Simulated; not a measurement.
Pair distribution function (total) of Si (diamond structure), cell Si64, with the crystal as the starting point [in the run: it stayed crystalline; mean temperature 1439 K (target 1410 K); density 2.23 g/cm³, volume +5 % from the start crystal's; Γ point only, which a denser mesh shifts by -0.3 GPa in pressure and 0.12 eV/Å in forces], from MD at 1439 K. Method: PBE (plane waves, PAW). Volume per atom 20.96 Å³, mean pressure 0.0 GPa.

(r (Å), g(r)): (1.50, 0.00); (1.54, 0.00); (1.58, 0.00); (1.62, 0.00); (1.66, 0.00); (1.70, 0.00); (1.74, 0.00); (1.78, 0.00); (1.82, 0.00); (1.86, 0.00); (1.90, 0.00); (1.94, 0.00); (1.98, 0.00); (2.02, 0.01); (2.06, 0.05); (2.10, 0.14); (2.14, 0.39); (2.18, 0.82); (2.22, 1.54); (2.26, 2.39); (2.30, 3.04); (2.34, 3.64); (2.38, 3.65); (2.42, 3.42); (2.46, 2.85); (2.50, 2.31); (2.54, 1.57); (2.58, 1.13); (2.62, 0.70); (2.66, 0.50); (2.70, 0.30); (2.74, 0.20); (2.78, 0.12); (2.82, 0.07); (2.86, 0.04); (2.90, 0.03); (2.94, 0.01); (2.98, 0.01); (3.02, 0.01); (3.06, 0.01); (3.10, 0.01); (3.14, 0.01); (3.18, 0.03); (3.22, 0.04); (3.26, 0.07); (3.30, 0.09); (3.34, 0.13); (3.38, 0.19); (3.42, 0.26); (3.46, 0.38); (3.50, 0.52); (3.54, 0.65); (3.58, 0.93); (3.62, 1.07); (3.66, 1.39); (3.70, 1.65); (3.74, 1.78); (3.78, 2.07); (3.82, 2.21); (3.86, 2.43); (3.90, 2.42); (3.94, 2.38); (3.98, 2.29); (4.02, 2.17); (4.06, 2.02); (4.10, 1.86); (4.14, 1.68); (4.18, 1.52); (4.22, 1.45); (4.26, 1.38); (4.30, 1.31); (4.34, 1.34); (4.38, 1.35); (4.42, 1.36); (4.46, 1.44); (4.50, 1.53); (4.54, 1.47); (4.58, 1.49); (4.62, 1.43); (4.66, 1.37); (4.70, 1.32); (4.74, 1.20); (4.78, 1.09); (4.82, 0.89); (4.86, 0.78); (4.90, 0.68); (4.94, 0.53); (4.98, 0.47); (5.02, 0.41); (5.06, 0.36)

Problem. From the above, determine where the first shell ends and the number of neighbours in it.

Solution. first minimum near 3.0 Å (g down to about 0.01); 4.0 neighbours in the shell, from n = 4πρ∫r²g(r)dr.
